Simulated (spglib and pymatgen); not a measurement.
Space group Pnma (No. 62); a = 5.1550 Å, b = 3.2177 Å, c = 5.7961 Å, α = β = γ = 90.00°

```tsv
atom	site	symmetry	x	y	z
Mn	4c	.m.	0.0033	0.2500	0.6949
P	4c	.m.	0.1871	0.2500	0.0733
```

In the conventional cell, repeated periodically, the P atom at (0.1871, 0.2500, 0.0733) of the first cell is replaced by Sc; no atom relaxes.

Task: What space group results, and how do the sites split?

Result: Monoclinic, point group m (order 2, from 8), Pearson symbol mP8. Sites in one of the equivalent settings:

Space group Pm (No. 6); a = 5.1550 Å, b = 3.2177 Å, c = 5.7961 Å, α = β = γ = 90.00°

| atom | site | symmetry | x | y | z |
|---|---|---|---|---|---|
| Mn | 1a | m | 0.0033 | 0.0000 | 0.6949 |
| Mn | 1b | m | 0.9967 | 0.5000 | 0.3051 |
| Mn | 1b | m | 0.4967 | 0.5000 | 0.1949 |
| Mn | 1a | m | 0.5033 | 0.0000 | 0.8051 |
| Sc | 1a | m | 0.1871 | 0.0000 | 0.0733 |
| P | 1b | m | 0.8129 | 0.5000 | 0.9267 |
| P | 1b | m | 0.3129 | 0.5000 | 0.5733 |
| P | 1a | m | 0.6871 | 0.0000 | 0.4267 |

The structure is the DFT-relaxed one (GGA, GGA+U or r2SCAN) of Materials Project entry mp-2662. Analysis: spglib and pymatgen, 0.01 Å.
